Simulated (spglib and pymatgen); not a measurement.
**TmInPd: one structure**

```yaml
crystal:
  lattice:
    - [7.65420, 0.00000, 0.00000]
    - [-3.82710, 6.62873, 0.00000]
    - [0.00000, 0.00000, 3.73616]
  atoms:
    - { symbol: Tm, position: [0.40597, 0.40597, 0.50000] }
    - { symbol: Tm, position: [0.00000, 0.59403, 0.50000] }
    - { symbol: Tm, position: [0.59403, 0.00000, 0.50000] }
    - { symbol: In, position: [0.73740, 0.73740, 0.00000] }
    - { symbol: In, position: [0.00000, 0.26260, 0.00000] }
    - { symbol: In, position: [0.26260, 0.00000, 0.00000] }
    - { symbol: Pd, position: [0.00000, 0.00000, 0.50000] }
    - { symbol: Pd, position: [0.66667, 0.33333, 0.00000] }
    - { symbol: Pd, position: [0.33333, 0.66667, 0.00000] }
```

Task: Give the reciprocal lattice vectors (with 2π) and the volume of the Brillouin zone.

Result: rows in 1/Å:
```
0.8209  0.4739  0.0000
0.0000  0.9479  0.0000
0.0000  0.0000  1.6817
```

Zone volume 1.309 Å⁻³.

Task: Reduce the Γ-centred 5×5×9 Monkhorst–Pack mesh by symmetry and time reversal: how many points are left?

Result: 25 of 225.

Coordinates from mp-1078235 of the Materials Project (computed, not measured). Worked out with spglib and pymatgen to 0.01 Å.
